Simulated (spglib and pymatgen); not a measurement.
Space group P4/nmm, origin choice 1 (No. 129); a = b = 5.7678 Å, c = 8.2872 Å, α = β = γ = 90.00°

```
atom  site  symmetry       x       y       z
----  ----  --------  ------  ------  ------
K       2a      -4m2  0.0000  0.0000  0.0000
Na      2c       4mm  0.0000  0.5000  0.2408
Pr      2b      -4m2  0.5000  0.5000  0.5000
Nb      2c       4mm  0.5000  0.0000  0.2546
O       8j       ..m  0.2685  0.2315  0.3264
O       2c       4mm  0.5000  0.0000  0.0305
```

### Question
With the formal charges K +1, Na +1, Pr +3, Nb +5, O -2, give the electrostatic site potentials and the Ewald energy per formula unit.

### Answer
Ewald energy -295.61 eV per KNaPrNbO5 (-28522 kJ/mol). Potentials: K (2a) -10.14 V, Na (2c) -16.47 V, Pr (2b) -28.65 V, Nb (2c) -49.03 V, O (8j) 23.39 V, O (2c) 23.23 V (zero of potential: the cell average). This is the point-charge term alone, without repulsion, polarisation or covalency.

Coordinates from mp-558317 of the Materials Project (computed, not measured). By spglib and pymatgen, symprec 0.01 Å.
